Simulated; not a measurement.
The volume per atom in a series of structures.

Cell A: W2C (P-31m), 9 atoms in the cell; this is a cell whose start was taken from, or built on, an entry of a structure database, and that this text hasn't matched to a measured one; spin state with PBE: run without spin, k-point mesh 8×12×12 on the run's own vectors.
```yaml
crystal:
  lattice:
    - [0.00000, 0.00000, 4.77672]
    - [5.24297, 0.00000, 0.00000]
    - [-2.62148, 4.54054, 0.00000]
  atoms:
    - { symbol: W, position: [0.24778, 0.66802, 0.66802] }
    - { symbol: W, position: [0.75222, 0.33198, 0.33198] }
    - { symbol: W, position: [0.24778, 0.33198, 0.00000] }
    - { symbol: W, position: [0.75222, 0.66802, 0.00000] }
    - { symbol: W, position: [0.24778, 0.00000, 0.33198] }
    - { symbol: W, position: [0.75222, 0.00000, 0.66802] }
    - { symbol: C, position: [0.00000, 0.00000, 0.00000] }
    - { symbol: C, position: [0.50000, 0.66667, 0.33333] }
    - { symbol: C, position: [0.50000, 0.33333, 0.66667] }
```

Cell B: W2C (P-3m1), 3 atoms in the cell; this is a cell whose start was taken from, or built on, an entry of a structure database, and that this text hasn't matched to a measured one; spin state with PBE: run without spin, k-point mesh 12×12×8 on the run's own vectors.
```
W2C
1.0
    3.06296     0.00000     0.00000
   -1.53148     2.65261     0.00000
    0.00000     0.00000     4.67424
W C
2 1
Cartesian
  0.00000   1.76840   3.48893
  1.53148   0.88420   1.18532
  0.00000   0.00000   0.00000
```

Computed with an electronic-structure code (plane waves, PAW), its PAW set soft_1. Each column's cells are at rest at that level. Cells are local rest points, mostly with their start's symmetry. The meshes named are those of the closing points.

Values (Å³):

```tsv
cell	PBE
A	12.63
B	12.66
```

With PBE the value differs by no more than 0.03 Å³ between the cells.

The program is an electronic-structure code.
